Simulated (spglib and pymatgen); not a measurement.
La2(Zn2Ge)3 in P-62m

Space group P-62m (No. 189); a = 7.6713 Å, b = 7.6713 Å, c = 4.1350 Å, α = 90.00°, β = 90.00°, γ = 120.00°

```
atom  site  symmetry       x       y       z
----  ----  --------  ------  ------  ------
La      2c      -6..  0.3333  0.6667  0.0000
Zn      3g       m2m  0.2882  0.2882  0.5000
Zn      3f       m2m  0.0000  0.1877  0.0000
Ge      3g       m2m  0.6221  0.6221  0.5000
```

The cell is strained by +3 % along [111]; perpendicular directions and fractional coordinates are kept.

**Question.** Give the symmetry of the changed crystal and its independent sites.

**Answer.** Monoclinic, point group m (order 2, from 12), Pearson symbol mS22. Geometry alone; nothing is said of energy. Sites in one of the equivalent settings:

Space group Cm (No. 8); a = 7.8502 Å, b = 13.2870 Å, c = 4.1633 Å, α = γ = 90.00°, β = 91.41°

```tsv
atom	site	symmetry	x	y	z
La	4b	1	0.0000	0.3333	0.0000
Zn	4b	1	0.3559	0.3559	0.5000
Zn	2a	m	0.7882	0.5000	0.5000
Zn	4b	1	0.0939	0.0939	0.0000
Zn	2a	m	0.8123	0.0000	0.0000
Ge	4b	1	0.1890	0.1890	0.5000
Ge	2a	m	0.1221	0.5000	0.5000
```

The structure is the DFT-relaxed one (GGA, GGA+U or r2SCAN) of Materials Project entry mp-20624. Analysis: spglib and pymatgen, 0.01 Å.
